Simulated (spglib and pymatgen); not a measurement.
Space group P6₃/mmc (No. 194); a = b = 4.4441 Å, c = 7.3072 Å, α = β = 90.00°, γ = 120.00°

```json
[
 {"atom": "Be", "site": "2a", "symmetry": "-3m.", "x": "0.0000", "y": "0.0000", "z": "0.0000"},
 {"atom": "Be", "site": "6h", "symmetry": "mm2", "x": "0.3402", "y": "0.1701", "z": "0.2500"},
 {"atom": "W", "site": "4f", "symmetry": "3m.", "x": "0.3333", "y": "0.6667", "z": "0.0633"}
]
```

In the conventional cell, repeated periodically, the Be atom at (0.0000, 0.0000, 0.0000) of the first cell is removed; no atom relaxes.

**Question.** What space group results, and how do the sites split?

**Answer.** Trigonal, point group -3m (order 12, from 24), Pearson symbol hP11. Geometry alone; nothing is said of energy. Sites in one of the equivalent settings:

Space group P-3m1 (No. 164); a = 4.4441 Å, b = 4.4441 Å, c = 7.3072 Å, α = 90.00°, β = 90.00°, γ = 120.00°

```csv
atom,site,symmetry,x,y,z
Be,1b,-3m.,0.0000,0.0000,0.5000
Be,6i,.m.,0.3402,0.1701,0.2500
W,2d,3m.,0.3333,0.6667,0.0633
W,2d,3m.,0.3333,0.6667,0.4367
```

Structure: Materials Project mp-11282, relaxed with DFT. By spglib and pymatgen, symprec 0.01 Å.
